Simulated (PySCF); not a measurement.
Gas-phase reaction: 2 Sn(CH3)4 = 2 SnH2 + C2H6 + 2 C3H7 (i-propyl)

Method: PySCF energies (xtb for GFN2) plus ideal-gas RRHO corrections (1 bar). † marks an energy on the PBE0/def2-TZVP geometry and frequencies; other levels use their own. Open shells (unrestricted): C3H7 (i-propyl) (multiplicity 2); the rest are closed-shell singlets. GFN2 has no spin-polarisation term. Sn: scalar-relativistic def2 core potential, no spin-orbit coupling. SnH2: computed as isolated molecules; such fragments, hydroxides, amides, oligomers or adducts are transient or little studied in the gas. The harmonic model lacks anharmonicity and excited electronic states, which grow with temperature; levels with a mode under 35 cm⁻¹ are left out. Internal rotation in Sn(CH3)4, C2H6, C3H7 (i-propyl) is treated as a harmonic vibration of one conformer, which makes the entropy rough.

```json
[
 {"level": "BLYP/def2-TZVP†", "ΔE electronic, kJ": "494", "ΔH°(298 K), kJ": "451", "ΔS°(298 K), J/K": "452", "ΔG°(800 K), kJ": "104"},
 {"level": "GFN2-xTB", "ΔE electronic, kJ": "52", "ΔH°(298 K), kJ": "3", "ΔS°(298 K), J/K": "445", "ΔG°(800 K), kJ": "-339"},
 {"level": "PBE0/def2-SVP†", "ΔE electronic, kJ": "536", "ΔH°(298 K), kJ": "493", "ΔS°(298 K), J/K": "452", "ΔG°(800 K), kJ": "145"},
 {"level": "PBE0/def2-TZVP", "ΔE electronic, kJ": "587", "ΔH°(298 K), kJ": "544", "ΔS°(298 K), J/K": "452", "ΔG°(800 K), kJ": "197"},
 {"level": "LDA/def2-TZVP†", "ΔE electronic, kJ": "681", "ΔH°(298 K), kJ": "638", "ΔS°(298 K), J/K": "452", "ΔG°(800 K), kJ": "290"}
]
```
ΔH° is lowest at GFN2-xTB and highest at LDA/def2-TZVP†. No reference value is set beside these.
